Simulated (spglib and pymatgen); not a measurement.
**Hg3(SeBr)2: one structure**

Space group C2/m (No. 12); a = 17.942 Å, b = 9.527 Å, c = 9.930 Å, α = γ = 90.00°, β = 90.61°

```json
[
 {"atom": "Hg", "site": "8j", "symmetry": "1", "x": "0.1226", "y": "0.2252", "z": "0.2041"},
 {"atom": "Hg", "site": "4f", "symmetry": "-1", "x": "0.2500", "y": "0.2500", "z": "0.5000"},
 {"atom": "Hg", "site": "4h", "symmetry": "2", "x": "0.5000", "y": "0.2641", "z": "0.5000"},
 {"atom": "Hg", "site": "4i", "symmetry": "m", "x": "0.4743", "y": "0.0000", "z": "0.2296"},
 {"atom": "Hg", "site": "4i", "symmetry": "m", "x": "0.2699", "y": "0.5000", "z": "0.2147"},
 {"atom": "Se", "site": "8j", "symmetry": "1", "x": "0.4823", "y": "0.2643", "z": "0.2464"},
 {"atom": "Se", "site": "8j", "symmetry": "1", "x": "0.2633", "y": "0.2366", "z": "0.2461"},
 {"atom": "Br", "site": "4i", "symmetry": "m", "x": "0.3766", "y": "0.0000", "z": "0.5170"},
 {"atom": "Br", "site": "4i", "symmetry": "m", "x": "0.1268", "y": "0.0000", "z": "0.4765"},
 {"atom": "Br", "site": "4i", "symmetry": "m", "x": "0.1207", "y": "0.0000", "z": "0.0074"},
 {"atom": "Br", "site": "4i", "symmetry": "m", "x": "0.1223", "y": "0.5000", "z": "0.0274"}
]
```

List the spots of the zero-order Laue zone for the beam along [210].

one of each Friedel pair, out to 0.53 1/Å (kinematic intensities, thin crystal, no double diffraction; above 0.5 % of the strongest):

```json
[
 {"hkl": "001", "g (1/Å)": "0.101", "d (Å)": "9.929", "I (%)": "3.0"},
 {"hkl": "002", "g (1/Å)": "0.201", "d (Å)": "4.964", "I (%)": "6.2"},
 {"hkl": "003", "g (1/Å)": "0.302", "d (Å)": "3.310", "I (%)": "39"},
 {"hkl": "004", "g (1/Å)": "0.403", "d (Å)": "2.482", "I (%)": "100"},
 {"hkl": "2 -4 -1", "g (1/Å)": "0.446", "d (Å)": "2.244", "I (%)": "0.9"},
 {"hkl": "2 -4 1", "g (1/Å)": "0.446", "d (Å)": "2.241", "I (%)": "0.8"},
 {"hkl": "2 -4 2", "g (1/Å)": "0.479", "d (Å)": "2.086", "I (%)": "0.5"},
 {"hkl": "005", "g (1/Å)": "0.504", "d (Å)": "1.986", "I (%)": "2.9"},
 {"hkl": "2 -4 -3", "g (1/Å)": "0.528", "d (Å)": "1.892", "I (%)": "0.8"}
]
```

Structure: Materials Project mp-31075, relaxed with DFT. (spglib and pymatgen; tolerance 0.01 Å.)
